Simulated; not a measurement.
Consider the energy change on adding B7N7 to slab B from B (R-3m) and N2 (gas). Reaction: cell B + 7 B (R-3m) + 7/2 N2 (gas) → cell A. Negative: the products are lower in energy.

Cell A: a slab of composition Sc12B7N7, 26 atoms, hexagonal cell of 6.62 Å (38.0 Å²), symmetry P3 within 0.02 Å, 7.5 Å thick under 17 Å of vacuum, in-plane vectors held at the given values, so it may be strained; planes from bottom to top: Sc4 × 3 | B7N7, its two faces unlike (dipole correction applied); a model cell; against B it holds B7N7 more, on a cell with four atoms a plane; spin state with PBE: run without spin, k-point mesh 5×5×1.
```
CELL_PARAMETERS angstrom
      6.62496     0.00000     0.00000
     -3.31248     5.73738     0.00000
      0.00000     0.00000    24.27614
ATOMIC_POSITIONS crystal
  Sc 0.16595 0.33435 0.35476
  Sc 0.13837 0.30541 0.56230
  Sc 0.33016 0.17034 0.45638
  Sc 0.16840 0.83405 0.35476
  Sc 0.16704 0.86163 0.56230
  Sc 0.33333 0.66667 0.45793
  Sc 0.66667 0.33333 0.35653
  Sc 0.66667 0.33333 0.55835
  Sc 0.82966 0.15983 0.45638
  Sc 0.66565 0.83160 0.35476
  Sc 0.69459 0.83296 0.56230
  Sc 0.84017 0.66984 0.45638
  B  0.28790 0.85877 0.66156
  N  0.33333 0.66667 0.66543
  B  0.57087 0.71210 0.66156
  N  0.61942 0.52462 0.65025
  B  0.86186 0.57658 0.64753
  N  0.90519 0.38058 0.65025
  B  0.14123 0.42913 0.66156
  N  0.18770 0.24229 0.65563
  B  0.42342 0.28528 0.64753
  N  0.47538 0.09481 0.65025
  B  0.71472 0.13814 0.64753
  N  0.75771 0.94541 0.65563
  B  0.00000 0.00000 0.64147
  N  0.05459 0.81230 0.65563
```

Cell B: a slab of composition Sc12, 12 atoms, hexagonal cell of 6.62 Å (38.0 Å²), symmetry P-6m2 within 0.02 Å, 4.9 Å thick under 16 Å of vacuum, in-plane vectors held at the given values, so it may be strained; planes from bottom to top: Sc4 × 3; a model cell; spin state with PBE: run without spin, k-point mesh 5×5×1.
```
Sc
1.0
    6.62496     0.00000     0.00000
   -3.31248     5.73738     0.00000
    0.00000     0.00000    21.27614
Sc
12
Direct
  0.16667   0.33333   0.38429
  0.16667   0.33333   0.61571
  0.33333   0.16667   0.50000
  0.16667   0.83333   0.38429
  0.16667   0.83333   0.61571
  0.33333   0.66667   0.50000
  0.66667   0.33333   0.38429
  0.66667   0.33333   0.61571
  0.83333   0.16667   0.50000
  0.66667   0.83333   0.38429
  0.66667   0.83333   0.61571
  0.83333   0.66667   0.50000
```

Reference: B (R-3m), 12 atoms in the cell, k-point mesh 8×8×8 on the run's own vectors. Conventional cell: a = b = 4.861 Å, c = 12.462 Å, α = β = 90.00°, γ = 120.00°.

Reference: an isolated N2 molecule (singlet) in a box of 11 × 11 × 13 Å.

Plane-wave PAW calculations with the program, its default PAW set, cutoff 420 eV, 500 eV for r2SCAN. The structures are at rest with PBE+D3(BJ), within the held lattices; other levels are single points on them. Neutral cells; Fermi-Dirac smearing of at most 0.05 eV in the solids, energies taken to zero width. The lattices are those relaxed with PBE+D3(BJ) or held as stated, so at other levels the solids can be strained, which adds to the spread. Larger cells are relaxed from a start prepared with the learned potential CHGNet till forces fall under 0.03 eV/Å, which some starts already meet. A dispersion term (D3(BJ), or D4 for r2SCAN) was computed beside these levels and is taken off wherever the name lacks it. The PAW files were made for PBE and serve at the other functionals too. Space groups of crystals are read within 0.01 Å. No zero-point or thermal terms. The structures are the rest points that the relaxations reached, not proven lowest. No correction for cell size. Cell A has symmetry P3 within 0.02 Å and got no random move, so less symmetric positions, which may lie lower, weren't tried. Cell B has symmetry P-6m2 within 0.02 Å and got no random move, so less symmetric positions, which may lie lower, weren't tried.

Q: Give the value at the level PBE+D3(BJ).

A: -19.18 eV, for cell B + 7 B (R-3m) + 7/2 N2 (gas) → cell A.

Q: What do the other levels give, and how wide is the spread?

A: 
```tsv
Functional	value (eV)	less PBE+D3(BJ)
PBE	-18.26	0.92
r2SCAN	-20.41	-1.23
r2SCAN+D4	-20.74	-1.56
```

The levels shown span 2.48 eV, from r2SCAN+D4 (-20.74) to PBE (-18.26).
